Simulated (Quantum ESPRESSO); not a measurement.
# AlFe3H: parallel and opposed starts

A self-consistent run ends on one state, which hangs on the start. Several orders of AlFe3H are started in Quantum ESPRESSO and their energies compared.

Main program and level: Quantum ESPRESSO 7.5; PBE; plane waves with GBRV 1.5 PBE potentials, no spin-orbit coupling.

Most raw output is cut from this account.

### 1. The structure

It takes space group Pm-3m (No. 221, cubic). The conventional cell has a = 3.700 Å, b = 3.700 Å, c = 3.700 Å, α = 90.00°, β = 90.00°, γ = 90.00°. Nearest to Al lie 12 Fe at 2.62 Å. Fe has 2 H at 1.85 Å and 8 Fe at 2.62 Å and 4 Al at 2.62 Å nearest. H has 6 Fe at 1.85 Å nearest. Farther neighbours are not listed.

As a file:

```cif
data_structure
_symmetry_space_group_name_H-M 'Pm-3m'
_symmetry_Int_Tables_number 221
_cell_length_a 3.6996
_cell_length_b 3.6996
_cell_length_c 3.6996
_cell_angle_alpha 90.000
_cell_angle_beta 90.000
_cell_angle_gamma 90.000
_cell_volume 50.63
loop_
_atom_site_label
_atom_site_type_symbol
_atom_site_symmetry_multiplicity
_atom_site_Wyckoff_symbol
_atom_site_fract_x
_atom_site_fract_y
_atom_site_fract_z
_atom_site_occupancy
Al1 Al 1 b 0.50000 0.50000 0.50000 1
Fe1 Fe 3 d 0.50000 0.00000 0.00000 1
H1 H 1 a 0.00000 0.00000 0.00000 1
```

The cell comes from Materials Project 2023-11-01, a database of computed structures, and need not be the stable phase.

### 2. Run 1 (ferro +++)

The signs are those of the starting moments on the seeded atoms, the atoms that are given a moment.

pw.in reads:

```
&CONTROL
  calculation = 'scf'
  prefix = 'pwscf'
  outdir = './tmp'
  pseudo_dir = './pseudo'
  disk_io = 'nowf'
/
&SYSTEM
  ibrav = 0
  nat = 5
  ntyp = 3
  ecutwfc = 40
  ecutrho = 280
  nbnd = 40
  occupations = 'smearing'
  smearing = 'fd'
  degauss = 0.00734986
  nspin = 2
  starting_magnetization(1) = 0
  starting_magnetization(2) = 0.175
  starting_magnetization(3) = 0
/
&ELECTRONS
  conv_thr = 1d-08
  electron_maxstep = 150
  mixing_beta = 0.3
/
ATOMIC_SPECIES
Al     26.9815 al_pbe_v1.uspp.F.UPF
Fe     55.8450 fe_pbe_v1.5.uspp.F.UPF
H       1.0080 h_pbe_v1.4.uspp.F.UPF
CELL_PARAMETERS bohr
   6.9911429551    0.0000000000    0.0000000000
   0.0000000000    6.9911429551    0.0000000000
   0.0000000000    0.0000000000    6.9911429551
ATOMIC_POSITIONS crystal
Al      0.5000000000    0.5000000000    0.5000000000
Fe      0.5000000000    0.0000000000    0.0000000000
Fe      0.0000000000    0.5000000000    0.0000000000
Fe      0.0000000000    0.0000000000    0.5000000000
H       0.0000000000    0.0000000000    0.0000000000
K_POINTS automatic
8 8 8 0 0 0
```

The run is started by

```bash
$ OMP_NUM_THREADS=1 mpirun -n 2 pw.x -nk 2 -in pw.in > pw.out
```

Run time: 42 s. Hardware: 2 MPI ranks of Arm Neoverse V1, shared host; peak memory 0.22 GiB; 84 s of CPU time.

Spin moment in the atom's sphere by atom:

| atom | spin moment in the atom's sphere (μB) |
| --- | --- |
| Al1 | -0.12 |
| Fe2 | 1.95 |
| Fe3 | 1.95 |
| Fe4 | 1.95 |
| H5 | -0.01 |

Read from the output:

| Property | Result |
| --- | --- |
| smearing term TS | 0.1198 eV |
| magnetization | 6.231 μB |
| absolute magnetization | 6.846 μB |
| final state | ferromagnetic |

Spin density in the ac plane at fractional y = 0.000, with atoms of Fe and H within 0.2 Å of it.

Ten even steps from '0' (-0.1 e/Å³) to '9' (4.6 e/Å³), each cell a mean:
```
00000257410000
00000012100000
00000000000000
00000000000000
21000000000001
73100000000014
96100000000027
84100000000015
31000000000002
00000000000000
00000000000000
00000011100000
00000146310000
00000389720000
```
Columns run along a (3.7 Å), rows up along c (3.7 Å). Atoms in or near the plane, at fractional coordinates: Fe at (0.50, 0.00), Fe at (0.00, 0.50), H at (0.00, 0.00).

Valence density in the ac plane at fractional y = 0.000, with atoms of Fe and H within 0.2 Å of it. It is the smooth field of the valence electrons, not physical close to the nuclei.

Values in e/Å³, 14 rows by 14 columns, each cell a mean:
```
 1  1  0  0  1  7 18 22 15  4  1  0  1  1
 1  0  0  0  1  3  7  9  6  2  1  0  0  1
 0  0  0  0  0  1  1  2  1  1  0  0  0  0
 1  1  0  0  0  0  0  0  0  0  0  0  1  1
 5  3  1  0  0  0  0  0  0  0  0  1  2  4
19 13  3  1  0  0  0  0  0  0  0  1  6 15
20 19  5  1  0  0  0  0  0  0  0  2  9 22
22 15  4  1  0  0  0  0  0  0  0  1  7 18
 9  6  2  1  0  0  0  0  0  0  0  1  3  7
 1  1  1  0  0  0  0  0  0  0  0  0  1  1
 0  0  0  0  0  1  1  1  1  0  0  0  0  0
 0  0  0  0  1  2  4  5  3  1  0  0  0  0
 1  1  0  0  1  6 15 19 13  3  1  0  0  1
 2  1  0  0  1  9 22 20 19  5  1  0  1  1
```
Columns run along a (3.7 Å), rows up along c (3.7 Å). Atoms in or near the plane, at fractional coordinates: Fe at (0.50, 0.00), Fe at (0.00, 0.50), H at (0.00, 0.00).

### 3. Run 2 (ferri ++−)

pw.in reads:

```
&CONTROL
  calculation = 'scf'
  prefix = 'pwscf'
  outdir = './tmp'
  pseudo_dir = './pseudo'
  disk_io = 'nowf'
/
&SYSTEM
  ibrav = 0
  nat = 5
  ntyp = 4
  ecutwfc = 40
  ecutrho = 280
  nbnd = 37
  occupations = 'smearing'
  smearing = 'fd'
  degauss = 0.00734986
  nspin = 2
  starting_magnetization(1) = 0
  starting_magnetization(2) = 0.175
  starting_magnetization(3) = -0.175
  starting_magnetization(4) = 0
/
&ELECTRONS
  conv_thr = 1d-08
  electron_maxstep = 150
  mixing_beta = 0.3
/
ATOMIC_SPECIES
Al     26.9815 al_pbe_v1.uspp.F.UPF
Fe1    55.8450 fe_pbe_v1.5.uspp.F.UPF
Fe2    55.8450 fe_pbe_v1.5.uspp.F.UPF
H       1.0080 h_pbe_v1.4.uspp.F.UPF
CELL_PARAMETERS bohr
   6.9911429551    0.0000000000    0.0000000000
   0.0000000000    6.9911429551    0.0000000000
   0.0000000000    0.0000000000    6.9911429551
ATOMIC_POSITIONS crystal
Al      0.5000000000    0.5000000000    0.5000000000
Fe1     0.5000000000    0.0000000000    0.0000000000
Fe1     0.0000000000    0.5000000000    0.0000000000
Fe2     0.0000000000    0.0000000000    0.5000000000
H       0.0000000000    0.0000000000    0.0000000000
K_POINTS automatic
8 8 8 0 0 0
```

Run time: 17 min. Hardware: 2 MPI ranks; peak memory 0.36 GiB.

Residual by cycle:

cycle, log10 residual and a bar from the least value:
```
        1        2.1 ##############################
       15       -1.0 ########
       28       -1.9 ##
       42       -0.5 ############
       55       -1.6 ###
       69       -1.7 ###
       82       -1.9 #
       96       -1.4 #####
      109       -1.7 ###
      123       -1.8 ##
      136       -2.1 
      150       -0.4 ############
```

The run stopped without converging, so none of its numbers is a property of the system.

After 150 cycles the residual stands at 0.37, against 0.19 at cycle 76 and a least value of 0.0048. The cap of 150 cycles in the input ended the loop.

### 4. Run 3, typed as no spin polarisation

pw.in reads:

```
&CONTROL
  calculation = 'scf'
  prefix = 'pwscf'
  outdir = './tmp'
  pseudo_dir = './pseudo'
  disk_io = 'nowf'
/
&SYSTEM
  ibrav = 0
  nat = 5
  ntyp = 3
  ecutwfc = 40
  ecutrho = 280
  nbnd = 36
  occupations = 'smearing'
  smearing = 'fd'
  degauss = 0.00734986
/
&ELECTRONS
  conv_thr = 1d-08
  electron_maxstep = 150
  mixing_beta = 0.3
/
ATOMIC_SPECIES
Al     26.9815 al_pbe_v1.uspp.F.UPF
Fe     55.8450 fe_pbe_v1.5.uspp.F.UPF
H       1.0080 h_pbe_v1.4.uspp.F.UPF
CELL_PARAMETERS bohr
   6.9911429551    0.0000000000    0.0000000000
   0.0000000000    6.9911429551    0.0000000000
   0.0000000000    0.0000000000    6.9911429551
ATOMIC_POSITIONS crystal
Al      0.5000000000    0.5000000000    0.5000000000
Fe      0.5000000000    0.0000000000    0.0000000000
Fe      0.0000000000    0.5000000000    0.0000000000
Fe      0.0000000000    0.0000000000    0.5000000000
H       0.0000000000    0.0000000000    0.0000000000
K_POINTS automatic
8 8 8 0 0 0
```

Wall time 18 s (2 MPI ranks); peak memory 0.18 GiB; 36 s of CPU time.

This step gave:

| Item | Value |
| --- | --- |
| smearing term TS | 0.3447 eV |
| final state | non-magnetic (no spin polarisation) |

### 5. What a mistake does

One input was spoiled on purpose, to see how the program answers.

pw.in: that of step 4 with these lines changed.

```diff
@@ -9,3 +9,3 @@
   ibrav = 0
-  nat = 5
+  nat = 6
   ntyp = 3
@@ -13,3 +13,3 @@
   ecutrho = 280
-  nbnd = 36
+  nbnd = 40
   occupations = 'smearing'
@@ -17,2 +17,6 @@
   degauss = 0.00734986
+  nspin = 2
+  starting_magnetization(1) = 0
+  starting_magnetization(2) = 0.175
+  starting_magnetization(3) = 0
 /
@@ -20,3 +24,3 @@
   conv_thr = 1d-08
-  electron_maxstep = 150
+  electron_maxstep = 100
   mixing_beta = 0.3
@@ -27,6 +31,6 @@
 H       1.0080 h_pbe_v1.4.uspp.F.UPF
-CELL_PARAMETERS bohr
-   6.9911429551    0.0000000000    0.0000000000
-   0.0000000000    6.9911429551    0.0000000000
-   0.0000000000    0.0000000000    6.9911429551
+CELL_PARAMETERS angstrom
+   3.6995535300    0.0000000000    0.0000000000
+   0.0000000000    3.6995535300    0.0000000000
+   0.0000000000    0.0000000000    3.6995535300
 ATOMIC_POSITIONS crystal
```

Run time: 0.48 s. Hardware: 2 MPI ranks; peak memory 0.05 GiB.

The run ended with an error.

The program's message: “read_cards (6): wrong number of columns in ATOMIC_POSITIONS”

The fault put into the input: a wrong number of atoms.

### 6. The states side by side

An order is kept where moments of 0.15 μB or more survive with the typed signs; meshes match where a doubled cell samples the same k points as the first cell.

Orders:

| start | final state | typed order kept | energy over the lowest (meV a seeded atom) | largest site moment (μB) | net moment (μB a cell of the first run) | mesh matched | CPU time (s) |
| --- | --- | --- | --- | --- | --- | --- | --- |
| ferro +++ | ferromagnetic | yes | 0 | 1.95 | 6.231 | yes | 84.18 |
| no spin polarisation | non-magnetic | - | 364.9 | 0 | 0 | yes | 35.93 |

### 7. The lowest state again, with its states saved

pw.in: that of step 5 with these lines changed.

```diff
@@ -5,3 +5,3 @@
   pseudo_dir = './pseudo'
-  disk_io = 'nowf'
+  disk_io = 'low'
 /
@@ -9,3 +9,4 @@
   ibrav = 0
-  nat = 6
+  celldm(1) = 8
+  nat = 5
   ntyp = 3
@@ -13,3 +14,3 @@
   ecutrho = 280
-  nbnd = 40
+  nbnd = 44
   occupations = 'smearing'
@@ -24,3 +25,3 @@
   conv_thr = 1d-08
-  electron_maxstep = 100
+  electron_maxstep = 150
   mixing_beta = 0.3
@@ -31,6 +32,6 @@
 H       1.0080 h_pbe_v1.4.uspp.F.UPF
-CELL_PARAMETERS angstrom
-   3.6995535300    0.0000000000    0.0000000000
-   0.0000000000    3.6995535300    0.0000000000
-   0.0000000000    0.0000000000    3.6995535300
+CELL_PARAMETERS alat
+   0.8738928693866    0.0000000000000    0.0000000000000
+   0.0000000000000    0.8738928693866    0.0000000000000
+   0.0000000000000    0.0000000000000    0.8738928693866
 ATOMIC_POSITIONS crystal
```

Elapsed: 46 s, on 2 MPI ranks; peak memory 0.3 GiB.

This step gave:

```
smearing term TS       : 0.1198 eV
magnetization          : 6.231 μB
absolute magnetization : 6.846 μB
final state            : ferromagnetic
largest moment         : 1.950 μB
```

### 8. Another way to count moments

projwfc.x projects the saved states on orthogonalised atomic orbitals of the pseudopotential files.

Elapsed: 2 s, on 2 MPI ranks; peak memory 0.08 GiB.

| atom | moment in the sphere (μB) | Löwdin moment (μB) | Löwdin charge (e) |
| --- | --- | --- | --- |
| Al1 | -0.121 | -0.266 | 2.393 |
| Fe2 | 1.950 | 2.191 | 16.166 |
| Fe3 | 1.950 | 2.191 | 16.166 |
| Fe4 | 1.950 | 2.191 | 16.166 |
| H5 | -0.015 | -0.044 | 0.815 |

### 9. Outcome

| Item | Value |
| --- | --- |
| state of the parallel start | ferromagnetic (from ferro +++) |
| largest site moment | 1.95 μB |
| state without moments | 365 meV a seeded atom higher |

The largest moment reads 1.95 μB in the sphere and 2.19 μB by Löwdin projection; a site moment hangs on how space is shared out. No opposed start converged, so the orders are not ranked. Energies are free energies at an electronic temperature of 1160 K, which lowers moments and differences where the moments are itinerant.

[Logs and program files are shortened in this print: banners, set-up blocks, solver, clock and traceback lines can be left out without a mark of their own.]

[Logs are printed without paths, hosts, clocks, repeated set-up lines and the standing remarks that a program may print on its own settings, such as how far it seeks lower states.]

[Hosts, paths, dates, database ids (printed as entryN), source tags and the programs' standing remarks are cut or masked in the printed files.]

[Where a cell is said to come from a database of computed structures, the database is the Materials Project.]
